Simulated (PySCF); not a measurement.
Gas-phase reaction: N₂ + 3 H₃SiNH₂ → 3 HSiNH₂ + 2 NH₃

Computed with PySCF and rigid-rotor harmonic-oscillator thermochemistry at 1 bar. † marks an energy on the PBE0/def2-TZVP geometry and frequencies; other levels use their own. 6-31G* has spherical d functions here. All species are closed-shell singlets. B3LYP is the form with VWN-RPA correlation. H₃SiNH₂, HSiNH₂: computed as isolated molecules; such fragments, hydroxides, amides, oligomers or adducts are transient or little studied in the gas.

ωB97X-V/def2-TZVP† gives ΔH°(298 K) = 423 kJ.

Q: What do B3LYP/6-31G*, PBE/def2-TZVP†, HF/6-31G* give?

A: B3LYP/6-31G*: 375 kJ; PBE/def2-TZVP†: 341 kJ; HF/6-31G*: 471 kJ. For scale, ΔH°(298 K) is 423 kJ at this level, 373 kJ at ωB97M-V/def2-TZVP†, and runs from 326 to 472 kJ over the 20 levels computed.
